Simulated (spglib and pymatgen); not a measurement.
Space group P4₂/n, origin choice 1 (No. 86); a = 9.939 Å, b = 9.939 Å, c = 4.975 Å, α = 90.00°, β = 90.00°, γ = 90.00°

| atom | site | symmetry | x | y | z |
|---|---|---|---|---|---|
| Ti | 8g | 1 | 0.1396 | 0.0284 | 0.2816 |
| Ti | 8g | 1 | 0.7163 | 0.1812 | 0.0100 |
| Ti | 8g | 1 | 0.4169 | 0.1069 | 0.0350 |
| P | 8g | 1 | 0.2066 | 0.0414 | 0.7864 |

Problem. Which tensor components does the point group allow?

Solution. 
- Point group = 4/m
- Centre of inversion = yes
- Chiral (Sohncke) group = no
- Spontaneous polarisation = forbidden
- Dielectric tensor = 2 independent; non-zero ε11, ε22, ε33
- Piezoelectric tensor = all zero
- Elastic tensor = 7 independent; non-zero C11, C12, C13, C16, C22, C23, C26, C33, C44, C55, C66

(Cartesian frame: a along x, b in the xy plane; Voigt indices.)

Coordinates from mp-31214 of the Materials Project (computed, not measured). (spglib and pymatgen; tolerance 0.01 Å.)
